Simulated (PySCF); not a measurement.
Calculation: PBE-D3(BJ)/def2-TZVP // B3LYP-D3(BJ)/def2-TZVP run with PySCF 2.14.0. All species are isolated molecules in the gas phase. One relaxed conformer stands for a flexible species; it need not be the lowest. 

Reference species (SMILES): `O1C/C1=N/[H]` (neutral, multiplicity 1).

| Quantity | Value |
|---|---|
| HOMO | -6.66 eV |
| HOMO–LUMO gap | 5.99 eV |
| LUMO | -0.67 eV |

Changed species: `[H]/N=C/C=O` (N–C–C–O torsion 180°).

**Question.** Predict the effect on the HOMO, HOMO–LUMO gap and LUMO.

**Answer.** the HOMO rises by 0.44 eV, to -6.22 eV; the HOMO–LUMO gap drops by 3.31 eV, to 2.68 eV; the LUMO drops by 2.87 eV, to -3.54 eV.
